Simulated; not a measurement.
Input file for the program: U-CCSD(T)/aug-cc-pV(T+d)Z on SiB-, 2S+1 = 3, a spin state set in the input, which need not be the lowest, a point of a bond scan (R = 1.862 Å). Charge -1. Files ending in .json are basis or fitting sets from the Basis Set Exchange.

Input for the program:
```yaml
crystal:
  periodic: [false, false, false]
  atoms:
    - {symbol: B, position_ang: [0.00000000, 0.00000000, 0.00000000]}
    - {symbol: Si, position_ang: [0.00000000, 0.00000000, 1.86169600]}
basis:
  gaussian:
    orbitals: aug-cc-pV_T+d_Z.json
    pivot_positions_ang: [[0.00000000, 0.00000000, 0.00000000], [0.00000000, 0.00000000, 1.86169600]]
total_charge: -1
magnetization: {spin_polarized: true, initial_magnetization: 2}
correlation: {method: ccsd_t, electrons: outside_noble_gas}
output: {orbitals: {seedname: ./end}}
```

### Question
What total energy does the run end on?

### Answer
-313.7065 hartree (reference determinant -313.4956, T1 diagnostic 0.086). Its determinant has ⟨S²⟩ = 2.41, a mixture of spin states.

### Question
How many basis functions does it have, and what does it roughly cost on one machine?

### Answer
101 functions; roughly 90 core-seconds.
